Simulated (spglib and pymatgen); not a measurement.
Space group P-3m1 (No. 164); a = 4.813 Å, b = 4.813 Å, c = 7.859 Å, α = 90.00°, β = 90.00°, γ = 120.00°

| atom | site | symmetry | x | y | z |
|---|---|---|---|---|---|
| Eu | 1a | -3m. | 0.0000 | 0.0000 | 0.0000 |
| Mg | 2d | 3m. | 0.3333 | 0.6667 | 0.3695 |
| Bi | 2d | 3m. | 0.6667 | 0.3333 | 0.2490 |

### Question
List the spots of the zero-order Laue zone for the beam along [112].

### Answer
one of each Friedel pair, out to 0.99 1/Å (kinematic intensities, thin crystal, no double diffraction; above 0.5 % of the strongest):

| hkl | g (1/Å) | d (Å) | I (%) |
|---|---|---|---|
| 1 -1 0 | 0.240 | 4.168 | 5.8 |
| 1 1 -1 | 0.435 | 2.301 | 6.1 |
| 2 -2 0 | 0.480 | 2.084 | 2.4 |
| 2 0 -1 | 0.496 | 2.015 | 100 |
| 0 2 -1 | 0.496 | 2.015 | 2.9 |
| 3 -1 -1 | 0.647 | 1.545 | 2.1 |
| 1 -3 1 | 0.647 | 1.545 | 62 |
| 3 -3 0 | 0.720 | 1.389 | 90 |
| 4 -2 -1 | 0.841 | 1.189 | 2.0 |
| 2 -4 1 | 0.841 | 1.189 | 2.0 |
| 2 2 -2 | 0.869 | 1.151 | 7.7 |
| 3 1 -2 | 0.902 | 1.109 | 26 |
| 1 3 -2 | 0.902 | 1.109 | 11 |
| 4 -4 0 | 0.960 | 1.042 | 0.6 |
| 4 0 -2 | 0.993 | 1.007 | 9.0 |
| 0 4 -2 | 0.993 | 1.007 | 21 |

Coordinates from mp-1006146 of the Materials Project (computed, not measured). Analysis: spglib and pymatgen, 0.01 Å.
